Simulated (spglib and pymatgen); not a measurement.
```yaml
crystal:
  lattice:
    - [5.31550, 0.00000, 0.00000]
    - [0.00000, 5.31550, 0.00000]
    - [0.00000, 0.00000, 19.84647]
  atoms:
    - { symbol: Cd, position: [0.34654, 0.87304, 0.45165] }
    - { symbol: Cd, position: [0.62696, 0.84654, 0.20165] }
    - { symbol: Cd, position: [0.65346, 0.12696, 0.95165] }
    - { symbol: Cd, position: [0.37304, 0.15346, 0.70165] }
    - { symbol: Cd, position: [0.84654, 0.62696, 0.79835] }
    - { symbol: Cd, position: [0.12696, 0.65346, 0.04835] }
    - { symbol: Cd, position: [0.15346, 0.37304, 0.29835] }
    - { symbol: Cd, position: [0.87304, 0.34654, 0.54835] }
    - { symbol: P, position: [0.52425, 0.51975, 0.37405] }
    - { symbol: P, position: [0.98025, 0.02425, 0.12405] }
    - { symbol: P, position: [0.47575, 0.48025, 0.87405] }
    - { symbol: P, position: [0.01975, 0.97575, 0.62405] }
    - { symbol: P, position: [0.02425, 0.98025, 0.87595] }
    - { symbol: P, position: [0.48025, 0.47575, 0.12595] }
    - { symbol: P, position: [0.97575, 0.01975, 0.37595] }
    - { symbol: P, position: [0.51975, 0.52425, 0.62595] }
    - { symbol: P, position: [0.78581, 0.30752, 0.06547] }
    - { symbol: P, position: [0.19248, 0.28581, 0.81547] }
    - { symbol: P, position: [0.21419, 0.69248, 0.56547] }
    - { symbol: P, position: [0.80752, 0.71419, 0.31547] }
    - { symbol: P, position: [0.28581, 0.19248, 0.18453] }
    - { symbol: P, position: [0.69248, 0.21419, 0.43453] }
    - { symbol: P, position: [0.71419, 0.80752, 0.68453] }
    - { symbol: P, position: [0.30752, 0.78581, 0.93453] }
```

### Question
Give the reciprocal lattice vectors (with 2π) and the volume of the Brillouin zone.

### Answer
rows in 1/Å:
```
1.1820  0.0000  0.0000
0.0000  1.1820  0.0000
0.0000  0.0000  0.3166
```

Zone volume 0.4424 Å⁻³.

### Question
How many irreducible k-points remain of a Γ-centred 6×6×2 mesh, with time reversal?

### Answer
20 of 72.

The structure is the DFT-relaxed one (GGA, GGA+U or r2SCAN) of Materials Project entry mp-913. Worked out with spglib and pymatgen to 0.01 Å.
